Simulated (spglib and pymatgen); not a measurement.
SmGa$_{3}$Cu: one structure

```
CELL_PARAMETERS angstrom
     -2.05802     2.05802     5.29323
      2.05802    -2.05802     5.29323
      2.05802     2.05802    -5.29323
ATOMIC_POSITIONS crystal
  Sm 0.00000 0.00000 0.00000
  Ga 0.61574 0.61574 0.00000
  Ga 0.38426 0.38426 0.00000
  Ga 0.75000 0.25000 0.50000
  Cu 0.25000 0.75000 0.50000
```

### Question
Give it as an XYZ file.

### Answer

```xyz
5
Lattice="-2.0580 2.0580 5.2932 2.0580 -2.0580 5.2932 2.0580 2.0580 -5.2932" Properties=species:S:1:pos:R:3 pbc="T T T"
Sm     0.0000     0.0000     0.0000
Ga     0.0000     0.0000     6.5185
Ga     0.0000     0.0000     4.0680
Ga     0.0000     2.0580     2.6466
Cu     2.0580     0.0000     2.6466
```

The structure is the DFT-relaxed one (GGA, GGA+U or r2SCAN) of Materials Project entry mp-1219014. By spglib and pymatgen, symprec 0.01 Å.
